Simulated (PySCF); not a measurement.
Gas-phase reaction: Al(OH)₃ + 3 F₂ → AlF₂OH + 2 FO + 2 HF

Method: PySCF energies plus ideal-gas RRHO corrections (1 bar). † marks an energy on the PBE0/def2-TZVP geometry and frequencies; other levels use their own. MP2 freezes the core. 6-31G* has spherical d functions here. Open shells (unrestricted): FO (multiplicity 2, electronic degeneracy 4); the rest are closed-shell singlets. Spin-orbit splitting is ignored; it lowers the true energy and changes the entropy of FO. B3LYP is the form with VWN-RPA correlation. Al(OH)₃, AlF₂OH: computed as isolated molecules; such fragments, hydroxides, amides, oligomers or adducts are transient or little studied in the gas. MP2 isn't extrapolated to the basis-set limit; its ΔH°(298 K) is -462.5 kJ in def2-SVP and -467.2 kJ in def2-TZVPP. The harmonic model lacks anharmonicity and excited electronic states, which grow with temperature; levels with a mode under 35 cm⁻¹ are left out.

ΔH° and ΔS° at 298 K: B3LYP/def2-TZVP† -493 kJ, 170 J/K; HF/6-31G* -692 kJ, 173 J/K; HF/def2-TZVP† -730 kJ, 170 J/K; M06-2X/def2-TZVP† -486 kJ, 170 J/K; MP2/def2-SVP† -463 kJ, 170 J/K.

Problem. With the heat capacities included, give log10 K (1 bar) at 500, 600, 800, 1200, 2500 K from B3LYP/def2-TZVP†, HF/6-31G*, HF/def2-TZVP†, M06-2X/def2-TZVP†, MP2/def2-SVP†.

Solution. 
```json
[
 {"T (K)": "500", "B3LYP/def2-TZVP†": "60.4", "HF/6-31G*": "81.3", "HF/def2-TZVP†": "85.2", "M06-2X/def2-TZVP†": "59.7", "MP2/def2-SVP†": "57.2"},
 {"T (K)": "600", "B3LYP/def2-TZVP†": "51.8", "HF/6-31G*": "69.3", "HF/def2-TZVP†": "72.5", "M06-2X/def2-TZVP†": "51.2", "MP2/def2-SVP†": "49.2"},
 {"T (K)": "800", "B3LYP/def2-TZVP†": "41.1", "HF/6-31G*": "54.2", "HF/def2-TZVP†": "56.6", "M06-2X/def2-TZVP†": "40.6", "MP2/def2-SVP†": "39.1"},
 {"T (K)": "1200", "B3LYP/def2-TZVP†": "30.3", "HF/6-31G*": "39.1", "HF/def2-TZVP†": "40.6", "M06-2X/def2-TZVP†": "30.0", "MP2/def2-SVP†": "28.9"},
 {"T (K)": "2500", "B3LYP/def2-TZVP†": "18.8", "HF/6-31G*": "23.2", "HF/def2-TZVP†": "23.8", "M06-2X/def2-TZVP†": "18.7", "MP2/def2-SVP†": "18.2"}
]
```
